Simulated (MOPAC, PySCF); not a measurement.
CH5AlGe, SMILES `[CH3][Ge][AlH2]` (singlet; the order of the spin states depends on the level), neutral singlet in the gas phase. This singlet lies 0.13 eV below the relaxed triplet at the level frozen-core CCSD(T)/cc-pVTZ // B3LYP-D3(BJ)/def2-TZVP (unnamed code); other levels give the other order.

Cartesian coordinates (Å):
```xyz
8

C     -1.5340     0.1196     0.0183
Ge    -0.3264    -1.3201    -0.7496
Al     1.8775    -0.2055    -0.0485
H     -2.5763    -0.1007    -0.2068
H     -1.2861     1.1114    -0.3668
H     -1.4095     0.1581     1.1049
H      2.5823    -0.5319     1.3450
H      2.6724     0.7692    -1.0300
```
Charge 0, multiplicity 1.

All levels are single points at this geometry (B3LYP-D3(BJ)/def2-TZVP); Pople sets use spherical d functions. Orbital energies aren't observables, and empty levels follow the basis.

HF/3-21G in PySCF gives dipole (D) = 1.06.

Q: Estimate the dipole (D) from each of these levels: B3LYP-D3(BJ)/def2-TZVP in PySCF; PBE-D3(BJ)/def2-TZVP in PySCF; B3LYP/6-311+G** (LANL2DZ on Ge) in PySCF; B3LYP/6-31G* in PySCF; B3LYP/LANL2DZ in PySCF; BP86/6-31G* in PySCF; M06-2X/6-31G* in PySCF; PBE/6-31G* in PySCF; SVWN5/6-31G* in PySCF; HF/6-31G* in PySCF; AM1 in MOPAC; PM3 in MOPAC.

A: 
```
level                                     dipole (D)
----------------------------------------  ----------
B3LYP-D3(BJ)/def2-TZVP in PySCF                 1.02
PBE-D3(BJ)/def2-TZVP in PySCF                   1.11
B3LYP/6-311+G** (LANL2DZ on Ge) in PySCF        0.98
B3LYP/6-31G* in PySCF                           1.19
B3LYP/LANL2DZ in PySCF                          0.96
BP86/6-31G* in PySCF                            1.31
M06-2X/6-31G* in PySCF                          1.17
PBE/6-31G* in PySCF                             1.32
SVWN5/6-31G* in PySCF                           1.36
HF/6-31G* in PySCF                              1.08
AM1 in MOPAC                                    1.48
PM3 in MOPAC                                    1.17
```
